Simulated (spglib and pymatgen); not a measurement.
Space group R-3m, hexagonal axes (No. 166); a = b = 3.5986 Å, c = 19.3832 Å, α = β = 90.00°, γ = 120.00°

```tsv
atom	site	symmetry	x	y	z
Na	3b	-3m	0.0000	0.0000	0.5000
V	3a	-3m	0.0000	0.0000	0.0000
S	6c	3m	0.0000	0.0000	0.2644
```

List the strongest reflections for neutron radiation (λ = 1.5401 Å).

Simulated powder pattern, neutron, λ = 1.5401 Å (kinematic, ideal powder, no thermal factors, coherent scattering alone; the 30 strongest lines at most, above 1 %, up to 2θ = 90°):

```csv
2θ (°),I/Imax (%),hkl
13.69,16,(0003)
27.58,1.8,(0006)
28.99,38,(1 0 -1 1)
30.09,9.6,(0 1 -1 2)
34.17,100,(1 0 -1 4)
36.97,50,(0 1 -1 5)
41.90,21,(0009)
47.48,43,(0 1 -1 8)
50.68,54,(1 1 -2 0)
52.75,7.9,(1 1 -2 3)
56.94,6.5,(0 0 0 12)
58.66,2.9,(1 1 -2 6)
59.44,11,(0 2 -2 1)
60.07,2.9,(2 0 -2 2)
62.54,36,(0 2 -2 4)
64.36,20,(2 0 -2 5)
67.79,58,(1 1 -2 9)
69.85,36,(1 0 -1 13)
71.97,23,(2 0 -2 8)
79.68,25,(1 1 -2 12)
81.83,14,(2 1 -3 1)
82.38,3.8,(1 2 -3 2)
84.56,49,(2 1 -3 4)
86.00,5.2,(1 0 -1 16)
86.20,28,(1 2 -3 5)
```

The structure is the DFT-relaxed one (GGA, GGA+U or r2SCAN) of Materials Project entry mp-10224. Analysis: spglib and pymatgen, 0.01 Å.
